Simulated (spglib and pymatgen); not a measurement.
Film: AlCr3B4, Pmmm (No. 47), a = 2.9184 Å, b = 2.9209 Å, c = 8.0583 Å, α = β = γ = 90.00°.

Substrate: TiO2, P4₂/mnm (No. 136), a = b = 4.5998 Å, c = 2.9592 Å, α = β = γ = 90.00°; face (001).

How well do low-index faces of AlCr3B4 match TiO2 (001)? Give a small common cell within about 3 % in length and 1 % in angle.

Several could match; the one computed here: lattice matching after Zur and McGill, cells up to 250 Å², about 3 % in length and 1 % in angle, strain as put on the film; geometry alone, chemistry at the interface ignored.

```csv
film face,film meshes,substrate meshes,area (Å²),side 1 (Å),side 2 (Å),angle (°),strain 1 (%),strain 2 (%)
(100),none,–,–,–,–,–,–,–
(010),none,–,–,–,–,–,–,–
(001),5,2,42.3,6.51,6.51,90.0,-0.3,-0.4
(110),none,–,–,–,–,–,–,–
```

TiO2: Structure: Materials Project mp-2657, relaxed with DFT.

Coordinates from mp-637575 of the Materials Project (computed, not measured). Analysis: spglib and pymatgen, 0.01 Å.
